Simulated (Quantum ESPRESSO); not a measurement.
# Electric field gradients in Rb2LiBiCl6

```
CELL_PARAMETERS angstrom
      0.00000     5.31407     5.31407
      5.31407     0.00000     5.31407
      5.31407     5.31407     0.00000
ATOMIC_POSITIONS crystal
  Rb 0.75000 0.75000 0.75000
  Rb 0.25000 0.25000 0.25000
  Li 0.50000 0.50000 0.50000
  Bi 0.00000 0.00000 0.00000
  Cl 0.74454 0.25546 0.25546
  Cl 0.25546 0.74454 0.74454
  Cl 0.25546 0.74454 0.25546
  Cl 0.74454 0.25546 0.74454
  Cl 0.25546 0.25546 0.74454
  Cl 0.74454 0.74454 0.25546
```
Geometry: a computed entry of the Materials Project; it was not checked against measured cells. It is Rb2LiBiCl6 in Fm-3m; whether this form has been observed was not checked. Stability against distortions was not tested.

Computed: field gradients by PBE PAW (JTH datasets; density from pw.x of a modified build of Quantum ESPRESSO, gradients reconstructed from it by a script), 25 Ha, k-mesh 4×4×4 through Γ.

```json
[
 {"site": "Rb (atoms 1, 2)", "site symmetry": "-43m", "Vzz (a.u.)": "0", "η_Q": "–", "∣C_Q∣ (MHz)": "0 (⁸⁵Rb)"},
 {"site": "Li (atom 3)", "site symmetry": "m-3m", "Vzz (a.u.)": "0", "η_Q": "–", "∣C_Q∣ (MHz)": "0 (⁷Li)"},
 {"site": "Bi (atom 4)", "site symmetry": "m-3m", "Vzz (a.u.)": "0", "η_Q": "–", "∣C_Q∣ (MHz)": "0 (²⁰⁹Bi)"},
 {"site": "Cl (atoms 5, 6, 7, 8, 9, 10)", "site symmetry": "4mm", "Vzz (a.u.)": "1.046", "η_Q": "0.00", "∣C_Q∣ (MHz)": "20.1 (³⁵Cl)"}
]
```

Quadrupole moments taken as inputs (sizes, barn, from the tables of PySCF and pymatgen): ⁸⁵Rb 0.276, ⁷Li 0.0401, ²⁰⁹Bi 0.516, ³⁵Cl 0.0817.

Principal values are ordered |Vxx| ≤ |Vyy| ≤ |Vzz|, η = (Vxx − Vyy)/Vzz, and C_Q = eQVzz/h is given by its size. Cores are frozen. Against all-electron runs on small test molecules, this scheme's |Vzz| missed by −3 to −9 % on Cl. Static lattice: thermal averaging is not included.
